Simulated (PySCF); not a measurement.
Si(H)(F)(vinyl)(NH2) (C₂H₆FNSi), SMILES F[SiH](C=C)N. Heavy atoms are numbered as in [SiH:1]([NH2:2])([F:3])[CH:4]=[CH2:5]. Hydrogens are named by the atom that carries them.

Geometry: ωB97X-D3(BJ)/def2-SVP. This is a generated structure with no PubChem entry under its InChIKey; it may be hypothetical. One conformer was computed; it need not be the lowest.

The numbers are results of HF/def2-TZVP (PySCF), not measurements.

ESP charges are fitted to the potential on shells at 1.4 to 2.0 van der Waals radii. Atomic charges (e), one atom of each kind:

| atom | ESP fit | Löwdin |
|---|---|---|
| Si1 (SiH) | 1.01 | 0.20 |
| N2 (NH2) | -1.17 | -0.27 |
| F3 | -0.38 | -0.09 |
| C4 (CH) | -0.39 | -0.30 |
| C5 (CH2) | -0.34 | -0.18 |
| H on Si1 | -0.16 | -0.05 |
| H on N2 | 0.43 | 0.16 |
| H on C4 | 0.18 | 0.13 |
| H on C5 | 0.20 | 0.13 |

Computed Mayer and Wiberg (Löwdin basis) orders of the bonds:
```
bond    Mayer  Wiberg
------  -----  ------
Si1–N2   1.11    1.53
Si1–F3   0.91    1.54
Si1–C4   0.98    1.07
C4–C5    1.92    2.21
```
